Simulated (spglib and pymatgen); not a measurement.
Total pair distribution g(r) of the ideal crystal, all pairs weighted alike, broadened by a Gaussian of σ = 0.08 Å:

```
r (Å) | g(r)
      1.8 |  0.00
      1.9 |  0.02
      2.0 | ##### 0.64
      2.1 | ########################## 3.49
      2.2 | ############################## 4.01
      2.3 | ####### 0.98
      2.4 | ## 0.20
      2.5 | ######## 1.06
      2.6 | ########### 1.52
      2.7 | ### 0.46
      2.8 |  0.03
      2.9 |  0.00
      3.0 |  0.01
      3.1 | ## 0.30
      3.2 | ############ 1.57
      3.3 | ############## 1.82
      3.4 | ######## 1.01
      3.5 | ############ 1.56
      3.6 | ######################### 3.35
      3.7 | ##################### 2.87
      3.8 | #### 0.56
      3.9 | # 0.11
      4.0 | # 0.19
      4.1 | ##### 0.61
      4.2 | ################# 2.21
      4.3 | ############### 2.03
      4.4 | #### 0.49
      4.5 |  0.04
      4.6 |  0.00
      4.7 |  0.00
      4.8 |  0.00
      4.9 |  0.02
      5.0 | ### 0.39
      5.1 | ############### 2.04
      5.2 | ################# 2.27
      5.3 | ###### 0.76
      5.4 | ####### 0.93
      5.5 | ########## 1.29
      5.6 | ########### 1.47
      5.7 | ########## 1.33
      5.8 | ###### 0.74
      5.9 | ## 0.21
      6.0 | #### 0.55
```

Problem. To which candidate does the pair distribution belong?
(A) KIn5S8, C2/m (No. 12), a = 19.0991 Å, b = 3.8784 Å, c = 9.3026 Å, α = γ = 90.00°, β = 103.21°
(B) K2SnS3, P-1 (No. 2), a = 6.7720 Å, b = 7.4852 Å, c = 8.2602 Å, α = 75.60°, β = 73.06°, γ = 66.94°
(C) KFeS2, C2/c (No. 15), a = 7.0714 Å, b = 11.0149 Å, c = 5.3595 Å, α = γ = 90.00°, β = 112.24°
(D) K(FeS)2, I4/mmm (No. 139), a = b = 3.6467 Å, c = 12.6501 Å, α = β = γ = 90.00°

Solution. D, K(FeS)2, I4/mmm (No. 139), a = b = 3.6467 Å, c = 12.6501 Å, α = β = γ = 90.00°

Other candidates: K2SnS3, DFT-relaxed, Materials Project mp-1120733; KFeS2, DFT-relaxed, Materials Project mp-3827; KIn5S8, DFT-relaxed, Materials Project mp-22199.

Structure: Materials Project mp-1070151, relaxed with DFT. Worked out with spglib and pymatgen to 0.01 Å.
